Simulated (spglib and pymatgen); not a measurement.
An unreduced description of a crystal follows.

```xyz
19
Lattice="-1.6649 -6.1377 1.1954 6.5451 -2.1823 6.8425 -1.1092 -5.9034 7.6381" Properties=species:S:1:pos:R:3 pbc="T T T"
Al     4.0434    -6.7009     6.8014
Al    -1.5021    -6.2227     1.6052
Fe     4.8211    -7.4357    10.8459
Fe     3.1550    -4.6028     8.0669
Fe     5.3757    -4.4841     7.0269
Fe     5.1859    -5.7087     9.1433
Fe     3.7236    -1.6109     4.2810
Fe    -0.1518    -3.4949     4.6838
Fe     2.3278    -8.6299     7.8548
Fe     0.4827    -5.1750     2.9303
Fe     1.5485    -6.3446     7.4247
Fe    -0.8958   -10.1970     8.1899
Fe     2.9705    -6.7857     9.3735
Fe     0.1265    -5.9035     5.4758
Fe    -0.0579    -8.0864     6.7824
Fe     3.2489    -9.1943    10.1656
Fe     4.4562    -9.1628    12.5486
Nd     1.3630    -2.1310     2.3865
Nd     2.8433    -4.6548     4.8247
```

Task: Determine the space group and list the independent atoms.

Result: Trigonal, point group -3m, Pearson symbol hR19; the primitive cell holds 19 atoms. Sites, in one of the equivalent choices of origin:

Space group R-3m, hexagonal axes (No. 166); a = b = 8.5480 Å, c = 12.5557 Å, α = β = 90.00°, γ = 120.00°

```tsv
atom	site	symmetry	x	y	z
Nd	6c	3m	0.0000	0.0000	0.3483
Al	6c	3m	0.0000	0.0000	0.1024
Fe	9d	.2/m	0.5000	0.5000	0.5000
Fe	18f	.2	0.0000	0.2894	0.0000
Fe	18h	.m	0.5021	0.0042	0.1572
```

Coordinates from mp-1179971 of the Materials Project (computed, not measured). Analysis: spglib and pymatgen, 0.01 Å.
